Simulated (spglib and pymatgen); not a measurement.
## BaH2C2O5 in C2/m

Space group C2/m (No. 12); a = 10.327 Å, b = 8.013 Å, c = 7.033 Å, α = γ = 90.00°, β = 122.07°

```
atom  site  symmetry       x       y       z
----  ----  --------  ------  ------  ------
Ba      4i         m  0.2167  0.0000  0.3182
H       8j         1  0.4531  0.1036  0.1792
C       8j         1  0.1394  0.0979  0.7605
O       8j         1  0.4120  0.3324  0.1305
O       8j         1  0.3110  0.3307  0.3491
O       4i         m  0.4767  0.0000  0.2690
```

### Question
Describe the stacking of atomic layers parallel to (100) and the surface mesh of an ideal cut.

### Answer
Surface mesh 7.033 Å × 8.013 Å, angle 90.0°, area 56.35 Å². The stacking repeats (up to a lateral shift) every 4.376 Å. Layers (atoms within 0.1 Å grouped), per mesh:

| layer | height (Å) | atoms | gap to next (Å) |
|---|---|---|---|
| 1 | 0.00 | Ba | 0.24 |
| 2 | 0.24 | O2 | 0.43 |
| 3 | 0.68 | C2 | 0.45 |
| 4 | 1.13 | O2 | 0.36 |
| 5 | 1.49 | H2 | 0.21 |
| 6 | 1.69 | O | 0.41 |
| 7 | 2.10 | O | 0.21 |
| 8 | 2.31 | H2 | 0.36 |
| 9 | 2.67 | O2 | 0.45 |
| 10 | 3.12 | C2 | 0.43 |
| 11 | 3.55 | O2 | 0.24 |
| 12 | 3.79 | Ba | 0.58 |

Coordinates from mp-644226 of the Materials Project (computed, not measured). Analysis: spglib and pymatgen, 0.01 Å.
